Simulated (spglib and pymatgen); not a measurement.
# Na3YCl6: one structure

A powder of Na3YCl6 is trigonal.

Simulated powder pattern, Cu Kα, λ = 1.54184 Å (kinematic, ideal powder, no thermal factors, no anomalous dispersion; the 18 strongest lines at most, above 1 %, up to 2θ = 90°):

```tsv
2θ (°)	I/Imax (%)
15.33	74
17.43	57
24.11	25
28.14	15
29.23	100
35.27	32
38.24	15
38.77	75
39.50	10
43.94	20
44.70	51
46.45	18
51.33	18
51.42	11
60.62	15
70.46	10
77.58	9.6
78.38	12
```

Question: Index the lines and give the lattice centring and cell parameters.

Answer: Centring R, a = 7.024 Å, b = 7.024 Å, c = 18.582 Å, α = 90.00°, β = 90.00°, γ = 120.00°. Lines: 15.33° (1 0 -1 1), 17.43° (0 1 -1 2), 24.11° (1 0 -1 4), 28.14° (0 1 -1 5), 29.23° (1 1 -2 3)+(2 -1 -1 3), 35.27° (0 2 -2 4), 38.24° (2 0 -2 5), 38.77° (2 -1 -1 6)+(1 1 -2 6), 39.50° (2 1 -3 1), 43.94° (2 1 -3 4)+(3 -1 -2 4), 44.70° (3 0 -3 0), 46.45° (1 2 -3 5)+(3 -2 -1 5), 51.33° (2 -1 -1 9)+(1 1 -2 9), 51.42° (1 0 -1 10), 60.62° (2 2 -4 6)+(4 -2 -2 6), 70.46° (5 -2 -3 4)+(3 2 -5 4), 77.58° (0 3 -3 12)+(3 0 -3 12), 78.38° (5 -1 -4 6)+(1 4 -5 6). The structure behind the pattern has space group R-3, hexagonal axes (No. 148); the lines alone need not fix it.

Coordinates from mp-675104 of the Materials Project (computed, not measured). By spglib and pymatgen, symprec 0.01 Å.
